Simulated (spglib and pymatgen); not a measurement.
This cell was written in a non-standard basis with a shifted origin.

```xyz
28
Lattice="-3.7363 -5.7946 4.4741 -9.0493 2.4486 10.7135 -3.9301 6.9992 -1.7665" Properties=species:S:1:pos:R:3 pbc="T T T"
C    -12.2028     2.2332     8.2942
C    -10.2377    -1.2664     9.1775
C     -5.7131    -2.4907     3.8207
C    -10.3347     5.1305     6.0572
Ni    -6.5653     6.1169     1.5797
Ni   -11.2410     1.1673    11.4918
Ni   -14.1040     4.1440    10.5346
Ni    -5.4983     2.0945     2.3891
Ni   -11.5662     8.0800     7.4957
Ni    -7.8425    -0.0641     5.1853
Ni    -8.8967     3.3259     8.6955
Ni    -9.1032     2.1810     4.6187
Ta    -8.3696     1.6309     6.9404
Ta    -7.6781     1.0089     2.9375
Ta    -9.7086     7.0570     5.3004
Ta    -3.8449     0.4066     1.5837
Ta    -5.2724    -0.3974     4.1372
Ta    -6.0998     2.4402     5.0972
Ta    -6.6397    -2.5179     5.7744
Ta    -8.2704     4.4957     5.9468
Ta    -5.8100     3.9062     0.7004
Ta   -10.6394     0.8216     8.7836
Ta   -12.9050     6.2205     9.0973
Ta   -10.0996     5.7797     8.1064
Ta   -10.9607     3.2040     6.8140
Ta    -8.4688    -1.2339     7.9341
Ta    -7.7643     4.0405     3.0171
Ta   -11.4668     3.6592     9.7437
```

Q: Find the space group, the conventional cell and the occupied Wyckoff positions.

A: Cubic, point group m-3m, Pearson symbol cF112; the primitive cell holds 28 atoms. Sites, in one of the equivalent choices of origin:

Space group Fd-3m, origin choice 1 (No. 227); a = 11.6237 Å, b = 11.6237 Å, c = 11.6237 Å, α = 90.00°, β = 90.00°, γ = 90.00°

| atom | site | symmetry | x | y | z |
|---|---|---|---|---|---|
| Ta | 16d | .-3m | 0.6250 | 0.6250 | 0.6250 |
| Ta | 48f | 2.mm | 0.0000 | 0.0000 | 0.1830 |
| Ni | 32e | .3m | 0.4198 | 0.4198 | 0.4198 |
| C | 16c | .-3m | 0.1250 | 0.1250 | 0.1250 |

Coordinates from mp-867754 of the Materials Project (computed, not measured). (spglib and pymatgen; tolerance 0.01 Å.)
